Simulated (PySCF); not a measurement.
AlF, SMILES [Al][F] (connectivity only; charge and spin as stated), neutral, multiplicity 1.

Coordinates come from a PBE0-D3(BJ)/def2-TZVPD optimisation.

Level of theory: PySCF with PBE0-D3(BJ)/def2-TZVPD.

Frequencies are harmonic and unscaled.

```csv
mode,ν (cm⁻¹),IR (km/mol),Raman (Å⁴/amu),depolarisation,moving atoms (share of kinetic energy)
1,781,114.7,6.1,0.67,"F 59 %, Al 41 %"
```
